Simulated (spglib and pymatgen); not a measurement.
```cif
data_Li4Pr2Sb4
_chemical_formula_sum 'Li4 Pr2 Sb4'
_space_group_name_H-M_alt 'P4/nmm :1'
_space_group_IT_number 129
_space_group_name_Hall 'P 4ab 2ab -1ab'
_cell_length_a 4.61700
_cell_length_b 4.61700
_cell_length_c 11.10609
_cell_angle_alpha 90.000
_cell_angle_beta 90.000
_cell_angle_gamma 90.000
loop_
_space_group_symop_operation_xyz
  'x, y, z'
  '-y+1/2, x+1/2, z'
  '-x, -y, z'
  'y+1/2, -x+1/2, z'
  'x+1/2, -y+1/2, -z'
  '-y, -x, -z'
  '-x+1/2, y+1/2, -z'
  'y, x, -z'
  '-x+1/2, -y+1/2, -z'
  'y, -x, -z'
  'x+1/2, y+1/2, -z'
  '-y, x, -z'
  '-x, y, z'
  'y+1/2, x+1/2, z'
  'x, -y, z'
  '-y+1/2, -x+1/2, z'
loop_
_atom_site_label
_atom_site_type_symbol
_atom_site_symmetry_multiplicity
_atom_site_Wyckoff_symbol
_atom_site_fract_x
_atom_site_fract_y
_atom_site_fract_z
_atom_site_occupancy
Li1 Li 2 c 0.00000 0.50000 0.37695 1
Li2 Li 2 a 0.00000 0.00000 0.00000 1
Pr1 Pr 2 c 0.50000 0.00000 0.26741 1
Sb1 Sb 2 c 0.00000 0.50000 0.14682 1
Sb2 Sb 2 b 0.50000 0.50000 0.50000 1
```

Q: Describe the stacking of atomic layers parallel to (001) and the surface mesh of an ideal cut.

A: Surface mesh 4.617 Å × 4.617 Å, angle 90.0°, area 21.32 Å². The stacking repeats (up to a lateral shift) every 11.106 Å. Layers (atoms within 0.1 Å grouped), per mesh:

| layer | height (Å) | atoms | gap to next (Å) |
|---|---|---|---|
| 1 | 0.00 | Sb | 1.34 |
| 2 | 1.34 | Pr | 1.22 |
| 3 | 2.56 | Li | 1.37 |
| 4 | 3.92 | Sb2 | 1.37 |
| 5 | 5.29 | Li | 1.22 |
| 6 | 6.51 | Pr | 1.34 |
| 7 | 7.84 | Sb | 1.63 |
| 8 | 9.48 | Li2 | 1.63 |

Structure: Materials Project mp-22446, relaxed with DFT. Analysis: spglib and pymatgen, 0.01 Å.
